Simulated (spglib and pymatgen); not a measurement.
This cell was written in a non-standard basis with a shifted origin.

```yaml
crystal:
  lattice:
    - [2.14056, 3.70756, 0.00000]
    - [-2.14056, 3.70756, 17.12740]
    - [0.00000, 0.00000, 17.12740]
  atoms:
    - { symbol: Eu, position: [0.70746, 0.00785, 0.04915] }
    - { symbol: Eu, position: [0.70746, 0.00785, 0.54915] }
    - { symbol: Eu, position: [0.70746, 0.00785, 0.79915] }
    - { symbol: Eu, position: [0.70746, 0.00785, 0.29915] }
    - { symbol: Ge, position: [0.37413, 0.67451, 0.50847] }
    - { symbol: Ge, position: [0.04080, 0.34118, 0.34180] }
    - { symbol: Ge, position: [0.04080, 0.34118, 0.08982] }
    - { symbol: Ge, position: [0.37413, 0.67451, 0.25649] }
    - { symbol: Zn, position: [0.04080, 0.34118, 0.84049] }
    - { symbol: Zn, position: [0.37413, 0.67451, 0.75780] }
    - { symbol: Zn, position: [0.37413, 0.67451, 0.00716] }
    - { symbol: Zn, position: [0.04080, 0.34118, 0.59113] }
```

**Question.** Find the space group, the conventional cell and the occupied Wyckoff positions.

**Answer.** Hexagonal, point group 6/mmm, Pearson symbol hP12; the primitive cell holds 12 atoms. Sites, in one of the equivalent choices of origin:

Space group P6₃/mmc (No. 194); a = b = 4.2811 Å, c = 17.1274 Å, α = β = 90.00°, γ = 120.00°

```json
[
 {"atom": "Eu", "site": "2a", "symmetry": "-3m.", "x": "0.0000", "y": "0.0000", "z": "0.0000"},
 {"atom": "Eu", "site": "2b", "symmetry": "-6m2", "x": "0.0000", "y": "0.0000", "z": "0.2500"},
 {"atom": "Zn", "site": "4f", "symmetry": "3m.", "x": "0.3333", "y": "0.6667", "z": "0.1253"},
 {"atom": "Ge", "site": "4f", "symmetry": "3m.", "x": "0.6667", "y": "0.3333", "z": "0.1240"}
]
```

Coordinates from mp-1103084 of the Materials Project (computed, not measured). By spglib and pymatgen, symprec 0.01 Å.
